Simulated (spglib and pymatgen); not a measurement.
Simulated powder pattern, Cu Kα, λ = 1.54184 Å (kinematic, ideal powder, no thermal factors, no anomalous dispersion; the 14 strongest lines at most, above 1 %, up to 2θ = 90°):

| 2θ (°) | I/Imax (%) |
|---|---|
| 21.43 | 4.1 |
| 24.80 | 2.5 |
| 35.35 | 48 |
| 41.72 | 100 |
| 43.66 | 24 |
| 55.80 | 1.1 |
| 63.46 | 17 |
| 67.81 | 30 |
| 74.79 | 23 |
| 85.52 | 7.7 |
| 89.49 | 11 |

Task: Which structure gives this pattern?
A) PrYNi4, F-43m (No. 216), a = b = c = 7.2960 Å, α = β = γ = 90.00°
B) Y2NiGe6, Amm2 (No. 38), a = 4.0690 Å, b = 4.0250 Å, c = 21.4039 Å, α = β = γ = 90.00°
C) CeYNi4, F-43m (No. 216), a = b = c = 7.1812 Å, α = β = γ = 90.00°
D) YCoNi, Imma (No. 74), a = 5.0284 Å, b = 5.0583 Å, c = 7.1877 Å, α = β = γ = 90.00°

Result: C, CeYNi4, F-43m (No. 216), a = b = c = 7.1812 Å, α = β = γ = 90.00°

Other candidates: Y2NiGe6, DFT-relaxed, Materials Project mp-1205805; YCoNi, DFT-relaxed, Materials Project mp-1215957; PrYNi4, DFT-relaxed, Materials Project mp-1219745.

Structure: Materials Project mp-1226560, relaxed with DFT. Analysis: spglib and pymatgen, 0.01 Å.
